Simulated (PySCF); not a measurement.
C4H8O2, charge -1, doublet, geometry from GFN2-xTB of the parent state (a state made from the parent by changing its charge; the spin is typed, not shown lowest); MP2/def2-SV(P) run with PySCF.

The PySCF input:
```python
from pyscf import gto, scf, mp

mol = gto.M(
    atom='''
C     1.974600   -0.424022    0.199213
C     1.321059    0.812733   -0.376835
O     0.003910    0.563554   -0.796300
C    -0.818625    0.080950    0.244944
C    -2.253226   -0.065979   -0.222246
O    -0.364432   -0.896794    1.012219
H     1.130973   -0.861491    0.842937
H     2.193064   -1.177561   -0.552154
H     2.832668   -0.212979    0.827215
H     1.332613    1.629359    0.362298
H     1.839076    1.153726   -1.281358
H    -2.892294   -0.194433    0.646892
H    -2.375154   -0.930857   -0.882064
H    -2.519625    0.838062   -0.761575
''',
    basis='def2-sv(p)',
    charge=-1,
    spin=1,
    verbose=5,
)

mf = scf.UHF(mol)
mf.kernel()

pt = mp.MP2(mf)
pt.kernel()
print('E(MP2) = %.10f' % pt.e_tot)
```

Question: Write the output that PySCF gives for this input, abridged.

Answer: 
```
PySCF version 2.14.0

[INPUT] verbose = 5
[INPUT] max_memory = 4000
[INPUT] num. atoms = 14
[INPUT] num. electrons = 49
[INPUT] charge = -1
[INPUT] spin (= nelec alpha-beta = 2S) = 1
[INPUT] symmetry False subgroup None
[INPUT] Mole.unit = angstrom
[INPUT] Symbol           X                Y                Z      unit          X                Y                Z       unit  Magmom
[...]
[INPUT] ---------------- BASIS SET ----------------
[INPUT] l, kappa, [nprim/nctr], expnt,             c_1 c_2 ...
[INPUT] H
[...]
                                1.9622572         0.13796524
                                0.44453796        0.47831935
[...]
[INPUT] O
[...]
                                340.87010191      -0.03989003923
                                77.363135167      -0.17853911985
                                21.47964494       -0.46427684959
                                6.6589433124      -0.44309745172
[...]
                                3.863550544       0.23094120765
                                1.0480920883      0.51375311064
[...]
[INPUT] C
[...]
                                186.29004992      0.040638409211
                                42.251176346      0.18025593888
                                11.676557932      0.46315121755
                                3.5930506482      0.44087173314
[...]
                                2.0103545142      0.21117025112
                                0.54771004707     0.51328172114
[...]
nuclear repulsion = 248.959780954452
number of shells = 52
number of NR pGTOs = 176
number of NR cGTOs = 100
basis = def2-sv(p)
ecp = {}

******** <class 'pyscf.scf.uhf.UHF'> ********
method = UHF
initial guess = minao
damping factor = 0
level_shift factor = 0
DIIS = <class 'pyscf.scf.diis.CDIIS'>
diis_start_cycle = 1
diis_space = 8
diis_damp = 0
SCF conv_tol = 1e-09
SCF conv_tol_grad = None
SCF max_cycles = 50
direct_scf = True
direct_scf_tol = 1e-13
number electrons alpha = 25  beta = 24
Set gradient conv threshold to 3.16228e-05
E1 = -907.4571446353275  E2 = 352.1191552238015  Ecoul = 392.1681254896324  Exc = -40.04897026583092
init E= -306.378208457073
cond(S) = 2048.9581885340344

  alpha mo_energy =
[-20.75708918 -20.74614636 -11.31334249 -11.31028559 -11.30633104
 -11.28693195  -1.81939965  -1.54801067  -1.35141328  -1.2174756
  -0.98222663  -0.80699616  -0.68846572  -0.65501954  -0.60684045
  -0.52818379  -0.51077216  -0.4892812   -0.47116541  -0.45334426
  -0.43730485  -0.39440104  -0.34599652  -0.27356303  -0.02915443
   0.1457367    0.15195018   0.18497569   0.19853158   0.20134414
   0.22671897   0.2331821    0.25576404   0.29367008   0.31750885
   0.35468809   0.37056014   0.4109788    0.55708696   0.58044555
   0.58790387   0.62144853   0.63989897   0.64371688   0.65884311
   0.70458911   0.74614422   0.76998237   0.79450994   0.8079176
   0.82958352   0.84240007   0.86116973   0.86747277   0.88569171
   0.88945639   0.90088329   0.90164608   0.9392506    1.02506199
   1.07230442   1.19135152   1.23774071   1.2658915    1.30475326
   1.3434634    1.51585605   1.55785848   1.56508049   1.65643704
   1.69948593   1.8403779    1.89204697   1.9215974    2.06230133
   2.08323534   2.10319688   2.12694438   2.18877951   2.22392558
   2.32624039   2.35595879   2.36563367   2.40015352   2.43626756
   2.49035853   2.50251171   2.55458341   2.74413251   2.78242998
   2.88189441   2.96200608   3.04529922   3.18330538   3.23855136
   3.27119918   3.3994266    3.59979412   3.77039768   3.79713639]
  beta  mo_energy =
[-20.75708918 -20.74614636 -11.31334249 -11.31028559 -11.30633104
 -11.28693195  -1.81939965  -1.54801067  -1.35141328  -1.2174756
  -0.98222663  -0.80699616  -0.68846572  -0.65501954  -0.60684045
  -0.52818379  -0.51077216  -0.4892812   -0.47116541  -0.45334426
  -0.43730485  -0.39440104  -0.34599652  -0.27356303  -0.02915443
   0.1457367    0.15195018   0.18497569   0.19853158   0.20134414
   0.22671897   0.2331821    0.25576404   0.29367008   0.31750885
[...]
   1.97963475   2.14186677   2.17631755   2.20382045   2.35469294
   2.37388816   2.3970428    2.40366477   2.45594257   2.49065331
   2.61358071   2.62967844   2.65507868   2.68385623   2.72132905
   2.77799401   2.81128822   2.82918179   3.04310621   3.06672242
   3.3108911    3.39540563   3.41498611   3.52659898   3.59007771
   3.65203452   3.78501421   3.95326387   4.11913451   4.19225081]
multiplicity <S^2> = 0.76101141  2S+1 = 2.0109813
E1 = -921.3533873492281  E2 = 366.89614814648445  Ecoul = 407.21687871425786  Exc = -40.32073056777341
cycle= 14 E= -305.497458248291  delta_E= -5.33e-10  |g|= 7.87e-06  |ddm|= 6.95e-05
  alpha mo_energy =
[-20.34912731 -20.23805437 -11.09442992 -11.08103656 -11.02830806
 -10.99740255  -1.17817058  -1.0358617   -0.82774379  -0.76983339
  -0.65529044  -0.55589764  -0.47917191  -0.44919209  -0.43430737
  -0.40182517  -0.36641397  -0.35330069  -0.34913334  -0.31320875
  -0.30267895  -0.29058168  -0.23350233  -0.13876411  -0.051688
   0.35035862   0.36136868   0.39099677   0.39620453   0.42651612
   0.43258304   0.4452125    0.50771434   0.55826255   0.58318926
   0.60221044   0.69551887   0.70521237   0.79106284   0.80436367
   0.82697952   0.84316216   0.86430944   0.88253891   0.9299719
   0.9601821    1.0272279    1.05308049   1.06217689   1.07684308
   1.08471983   1.10224537   1.12290497   1.13578923   1.15275726
   1.15381045   1.17350122   1.17776561   1.20212021   1.27733626
   1.34274226   1.45860147   1.56510808   1.59455458   1.61324188
   1.64089826   1.81302238   1.85068156   1.88883505   1.95543188
   1.96941202   2.13057349   2.16526171   2.1996368    2.330108
   2.34509995   2.38533975   2.39525442   2.45101491   2.48849461
   2.59485167   2.62192176   2.65235695   2.67840942   2.7163487
   2.7692326    2.79990335   2.82543039   3.03533004   3.06413822
   3.28956635   3.36908998   3.39911362   3.51847567   3.57946459
   3.6298244    3.76867337   3.94582945   4.11324452   4.17972577]
  beta  mo_energy =
[-20.3461358  -20.22625984 -11.09433133 -11.05849624 -11.02897124
 -10.99756087  -1.16481312  -1.00755215  -0.82091644  -0.76310323
  -0.65226914  -0.52688573  -0.47166127  -0.44236457  -0.41210718
  -0.3856297   -0.35979235  -0.34957266  -0.33888395  -0.30658026
  -0.28137651  -0.2562917   -0.1650357   -0.12957542   0.34226551
   0.36069186   0.38948598   0.39521521   0.40747729   0.42710087
   0.44356418   0.47815092   0.51165466   0.56290538   0.59144292
   0.61139551   0.72159392   0.72283981   0.79196684   0.80710337
   0.84406445   0.86124915   0.88533115   0.89328201   0.94424251
   0.98155048   1.05236314   1.06558584   1.07613249   1.08378184
   1.08996427   1.1092899    1.12576073   1.13697914   1.15495792
   1.15925682   1.17746946   1.1800895    1.20829905   1.2816355
   1.34586929   1.46816008   1.57947349   1.60163069   1.64547646
   1.65251962   1.81939737   1.86121056   1.89934399   1.9679459
   1.97963528   2.14186683   2.17631709   2.2038202    2.35469247
   2.37388766   2.39704237   2.40366433   2.45594208   2.49065282
   2.6135801    2.62967784   2.65507822   2.68385599   2.72132851
   2.77799353   2.81128804   2.82918143   3.04310584   3.06672179
   3.31089341   3.39540849   3.41498673   3.52659853   3.59007734
   3.65203579   3.78501563   3.95326402   4.11913398   4.19225314]
multiplicity <S^2> = 0.7610115  2S+1 = 2.0109813
E1 = -921.3533817337327  E2 = 366.8961425309131  Ecoul = 407.2168708563774  Exc = -40.3207283254643
Extra cycle  E= -305.497458248367  delta_E= -7.59e-11  |g|= 5.97e-06  |ddm|= 1.54e-05
converged SCF energy = -305.497458248367  <S^2> = 0.7610115  2S+1 = 2.0109813

******** <class 'pyscf.mp.ump2.UMP2'> ********
nocc = (np.int64(25), np.int64(24)), nmo = (100, 100)
transform (ia|jb) incore
E(UMP2) = -306.381220549527  E_corr = -0.883762301160341
E(SCS-UMP2) = -306.357966910147  E_corr = -0.860508661780332
E_corr(same-spin) = -0.230776268783167
E_corr(oppo-spin) = -0.652986032377175
E(MP2) = -306.3812205495
```
